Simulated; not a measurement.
Cl on Si(100) with buckled dimers with Cl

The slab is Si(100) surface of dimers buckled in the p(2x2) pattern, one row of 4 dimers, 5 layers, bottom layer H-capped and fixed; cell 7.7 x 15.3 Å; Cl adsorbed; about 6 Å thick over the host's atoms, 24 atoms held; the lower dihydride is canted and the layers over it are shifted sideways by a few tenths of an Å, alike in all states. Method: PBE-D3(BJ) (plane waves to 420 eV, PAW). Sampling: 2x1x1 k points. The slab states are spin-polarised. Results hold for this slab, coverage and mesh. Electronic energies at 0 K: ends relaxed, saddle points by climbing-image NEB or a search from the band's top, no zero-point energy. The saddle order is not shown. The ends were relaxed from one prepared geometry each.

```tsv
step	adsorption (eV)	barrier (eV)	reaction energy (eV)	product desorption (eV)	outcome
Cl moves from one Si to another (intradimer)	-	0.74	-0.02	-	single barrier
Cl moves from one Si to another (interdimer, along the row)	-	1.16	-0.02	-	single barrier
Cl moves from one Si to another (diagonal, to the next dimer)	-	-	0.00	-	the path is no single step: it dips on the way, to -0.01 eV against the start (images of the band, not relaxed states; only the highest image climbs, so other tops are lower bounds), and its highest point lies 1.16 eV over the start, 1.16 eV over the lowest state before it and 1.17 eV over the lowest state after it; reaction energy between the relaxed ends 0.00 eV
```

A negative sign marks an exothermic change. Adsorption energies are against the free molecule and the surface state that the step starts from.
